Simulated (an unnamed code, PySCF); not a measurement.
System: AlH2, charge 0, multiplicity 2. SMILES: [AlH2]
Geometry: optimised at B3LYP-D3(BJ)/def2-TZVP (unnamed code).

Wanted: atomisation energy (electronic, to ground-state atoms), in kcal/mol. Valence correlation only, unless marked. Open shells are spin-unrestricted. No spin-orbit coupling. Non-relativistic. The coupled-cluster limit lacks core correlation, which all-electron functionals hold. CBS(X,Y): correlation extrapolated as X^-3; Hartree-Fock from the larger set (for Q and 5 zeta extrapolated as (X+1)exp(-9√X)).

```
level                                        program  atomisation energy (kcal/mol)
------------------------------------  --------------  -----------------------------
TPSS-D4/def2-TZVPD                     PySCF + dftd4                          133.3
B3LYP-D3(BJ)/def2-TZVPD              unnamed + dftd3                          126.4
B3LYP/def2-TZVPD                             unnamed                          125.4
PBE0-D4/def2-TZVP                    unnamed + dftd4                              …
r2SCANh/def2-TZVPD                           unnamed                              …
RPA@PBE/cc-pV(Q+d)Z                          unnamed                          121.3
CCSD/cc-pV(D+d)Z                             unnamed                          115.7
CCSD(T)/CBS(cc-pV(Q+d)Z,cc-pV(5+d)Z)         unnamed                              …
```

Question: What belongs in the gaps?

Answer: 
- PBE0-D4/def2-TZVP, atomisation energy (kcal/mol): 122.2
- r2SCANh/def2-TZVPD, atomisation energy (kcal/mol): 127.1
- CCSD(T)/CBS(cc-pV(Q+d)Z,cc-pV(5+d)Z), atomisation energy (kcal/mol): 125.2
